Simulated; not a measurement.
System: HfGe2N4 (monolayer).

The cell holds 7 atoms: 1 Hf, 4 N and 2 Ge. Its edges and angles: a = 3.165 Å, b = 3.165 Å, c = 37.700 Å, α = 90.0°, β = 90.0°, γ = 120.0°. Vacuum lies along c.

```xyz
7
Lattice="3.1651 0.0000 0.0000 -1.5825 2.7411 0.0000 0.0000 0.0000 37.7000" Properties=species:S:1:pos:R:3
Hf    0.0000    0.0000   18.8500
N     0.0000    1.8274   20.0221
N     1.5825    0.9137   17.6779
Ge    0.0000    1.8274   21.9004
Ge    1.5825    0.9137   15.7996
N     1.5825    0.9137   22.4774
N     0.0000    1.8274   15.2226
```

The structure was relaxed with PBE. The runs that relaxed it are not among those shown. Spin-orbit coupling is left out unless a run names it.

Gaps computed with an electronic-structure code without a self-energy: PBE 1.17 eV and HSE06 2.47 eV.

**Question.** What gap should G0W0 on PBE give (6×6×1 mesh, 389 empty bands, screening to 65 eV, PAW set soft_1 files)?

About 2.27 eV: on its mesh the run moves the gap from 1.17 eV by +1.10 eV. A band edge moves to another state on the way. Among the scalar-relativistic levels given, HSE06 is nearest (+0.20 eV). Bands and cutoff are finite, so the gap is not at the basis limit. The miss can reach some tenths of an eV and take either sign; the mesh is an error of its own. The mesh in the plane is coarse for a sheet; gap and any exciton binding can still move on denser ones. The many-body steps are scalar-relativistic: spin-orbit coupling is not in them.

Measured cost of this study's runs, whether or not they are used above (HfGe2N4, 7 atoms, cutoff 420 eV), all on 4 threads of Arm Neoverse V2, shared host:

| run | level | k-mesh | empty bands | screening cutoff | frequencies | wall time |
| --- | --- | --- | --- | --- | --- | --- |
| SCF and bands | PBE | 9×9×1 | – | – | – | 7.2 s |
| G0W0 | PBE | 6×6×1 | 389 | 65 eV | contour deformation | 2.2 min |
| SCF and bands | HSE06 | 6×6×1 | – | – | – | 74 s |

[Paths, hosts, dates, memory and timing lines, banners, echoed tables and standing remarks are left out of the program output.]

[Logs are printed without paths, hosts, clocks, repeated set-up lines and the standing remarks that a program may print on its own settings, such as how far it seeks lower states.]

[Runs of the session that timed out or met a known fault of the program may be left out.]

[Cells called generated may have been cut or substituted from an entry of the Crystallography Open Database or the Materials Project.]

[Hosts, paths, dates, database ids (printed as entryN), source tags and the programs' standing remarks are cut or masked in the printed files.]
